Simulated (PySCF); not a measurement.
Gas-phase reaction: 2 CH2Cl2 + 3 C2H2 (acetylene) ⇌ 4 CCl + C4H10 (n-butane)

Method: PySCF energies plus ideal-gas RRHO corrections (1 bar). Table values come from the NASA 1993 polynomials. After a fit of one offset per element over all species, the range-separated, M06-2X, PBE0/def2-QZVP and CCSD(T)/def2-TZVPP enthalpies, where run, lie to one side of the table for CCl (-67 kJ/mol): a fault of the table's entry, another state or a shared error of the levels is possible; this was not checked at source. S°(298 K) at PBE0/def2-TZVP differs from the NASA 1993 table for C4H10 (n-butane) (-9 J/mol/K); whether the harmonic model or the table's entry is off was not settled. † marks an energy on the PBE0/def2-TZVP geometry and frequencies; other levels use their own. 6-31G* has spherical d functions here. Open shells (unrestricted): CCl (multiplicity 2, electronic degeneracy 4); the rest are closed-shell singlets. Spin-orbit splitting is ignored; it lowers the true energy and changes the entropy of CCl. B3LYP is the form with VWN-RPA correlation. For this reaction the table lies outside the span of B3LYP, M06-2X, MP2, r2SCAN, ωB97M-V, ωB97X-V in their largest bases here; which side is off was not settled. The harmonic model lacks anharmonicity and excited electronic states, which grow with temperature; levels with a mode under 35 cm⁻¹ are left out. Internal rotation in C4H10 (n-butane) is treated as a harmonic vibration of one conformer, which makes the entropy rough. The table's entry may be an old estimate for CCl (not checked at source).

log10 K (1 bar standard state):

```
T (K)   table  B3LYP/def2-TZVP†  BLYP/def2-TZVP†  HF/6-31G*  HF/def2-TZVP†
-----  ------  ----------------  ---------------  ---------  -------------
500    -141.8            -107.0           -106.5      -79.2          -82.5
800     -87.5             -65.9            -65.6      -48.3          -50.7
1600    -42.3             -31.7            -31.6      -22.6          -24.1
1800    -37.3             -27.9            -27.8      -19.7          -21.1
2000    -33.3             -24.9            -24.8      -17.4          -18.8
```
Ten kJ in ΔG° is worth 1.04 decades in K at 500 K and 0.26 at 2000 K.
